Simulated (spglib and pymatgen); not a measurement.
**Na₂PdF₆: one structure**

Space group P321 (No. 150); a = b = 9.1836 Å, c = 5.0919 Å, α = β = 90.00°, γ = 120.00°

```json
[
 {"atom": "Na", "site": "3f", "symmetry": ".2.", "x": "0.7025", "y": "0.7025", "z": "0.5000"},
 {"atom": "Na", "site": "3e", "symmetry": ".2.", "x": "0.0000", "y": "0.6313", "z": "0.0000"},
 {"atom": "Pd", "site": "2d", "symmetry": "3..", "x": "0.3333", "y": "0.6667", "z": "0.4937"},
 {"atom": "Pd", "site": "1a", "symmetry": "32.", "x": "0.0000", "y": "0.0000", "z": "0.0000"},
 {"atom": "F", "site": "6g", "symmetry": "1", "x": "0.4680", "y": "0.2484", "z": "0.2928"},
 {"atom": "F", "site": "6g", "symmetry": "1", "x": "0.1073", "y": "0.2005", "z": "0.2093"},
 {"atom": "F", "site": "6g", "symmetry": "1", "x": "0.1359", "y": "0.5480", "z": "0.2795"}
]
```

Primitive lattice vectors (Å):
```
 9.1836   0.0000   0.0000
-4.5918   7.9532   0.0000
 0.0000   0.0000   5.0919
```

Problem. Give the reciprocal lattice vectors (with 2π) and the volume of the Brillouin zone.

Solution. rows in 1/Å:
```
0.6842  0.3950  0.0000
0.0000  0.7900  0.0000
0.0000  0.0000  1.2339
```

Zone volume 0.6670 Å⁻³.

Problem. Reduce the Γ-centred 4×4×8 Monkhorst–Pack mesh by symmetry and time reversal: how many points are left?

Solution. 23 of 128.

Structure: Materials Project mp-1210356, relaxed with DFT. (spglib and pymatgen; tolerance 0.01 Å.)
